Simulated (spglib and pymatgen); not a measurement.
TbYNi4(B2C)2 in P4/mmm

Space group P4/mmm (No. 123); a = b = 3.5394 Å, c = 10.4554 Å, α = β = γ = 90.00°

| atom | site | symmetry | x | y | z |
|---|---|---|---|---|---|
| Tb | 1b | 4/mmm | 0.0000 | 0.0000 | 0.5000 |
| Y | 1c | 4/mmm | 0.5000 | 0.5000 | 0.0000 |
| Ni | 4i | 2mm. | 0.0000 | 0.5000 | 0.2500 |
| B | 2h | 4mm | 0.5000 | 0.5000 | 0.3575 |
| B | 2g | 4mm | 0.0000 | 0.0000 | 0.1425 |
| C | 1a | 4/mmm | 0.0000 | 0.0000 | 0.0000 |
| C | 1d | 4/mmm | 0.5000 | 0.5000 | 0.5000 |

Question: Generate every atomic position in the conventional cell.

Answer: 12 atoms, in fractional coordinates:

```csv
atom,x,y,z
Tb,0.0000,0.0000,0.5000
Y,0.5000,0.5000,0.0000
Ni,0.0000,0.5000,0.2500
Ni,0.0000,0.5000,0.7500
Ni,0.5000,0.0000,0.2500
Ni,0.5000,0.0000,0.7500
B,0.5000,0.5000,0.3575
B,0.5000,0.5000,0.6425
B,0.0000,0.0000,0.1425
B,0.0000,0.0000,0.8575
C,0.0000,0.0000,0.0000
C,0.5000,0.5000,0.5000
```

Coordinates from mp-1217431 of the Materials Project (computed, not measured). Worked out with spglib and pymatgen to 0.01 Å.
